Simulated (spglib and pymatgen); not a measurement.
Space group I4/mmm (No. 139); a = b = 4.0931 Å, c = 13.0367 Å, α = β = γ = 90.00°

```
atom  site  symmetry       x       y       z
----  ----  --------  ------  ------  ------
Pr      4e       4mm  0.0000  0.0000  0.3404
Te      2a     4/mmm  0.0000  0.0000  0.0000
O       4d      -4m2  0.0000  0.5000  0.2500
```

Decompose the zone-centre vibrations into irreducible representations and say which are IR or Raman active.

Point group 4/mmm, 5 atoms in the primitive cell, 15 modes. Γ = A1g + B1g + 2Eg + 3A2u + 3Eu. Acoustic: A2u + Eu. IR active: 2A2u + 2Eu. Raman active: A1g + B1g + 2Eg. Silent: none. (Labels as in phonopy's character tables, standard setting.)

Structure: Materials Project mp-16032, relaxed with DFT. Analysis: spglib and pymatgen, 0.01 Å.
